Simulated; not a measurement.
SiC in P6₂22

Space group P6₂22 (No. 180); a = b = 3.0849 Å, c = 7.0617 Å, α = β = 90.00°, γ = 120.00°

```csv
atom,site,symmetry,x,y,z
Si,3d,222,0.5000,0.0000,0.5000
C,3c,222,0.5000,0.0000,0.0000
```

Task: Expand the sites to the full conventional cell.

Result: 6 atoms, in fractional coordinates:

```csv
atom,x,y,z
Si,0.0000,0.5000,0.1667
Si,0.5000,0.0000,0.5000
Si,0.5000,0.5000,0.8333
C,0.0000,0.5000,0.6667
C,0.5000,0.0000,0.0000
C,0.5000,0.5000,0.3333
```

Relaxed structure: PBE, not spin-polarised, no dispersion term. These elements were put into this structure type; it need not be a real phase. Analysis: spglib and pymatgen, 0.01 Å.
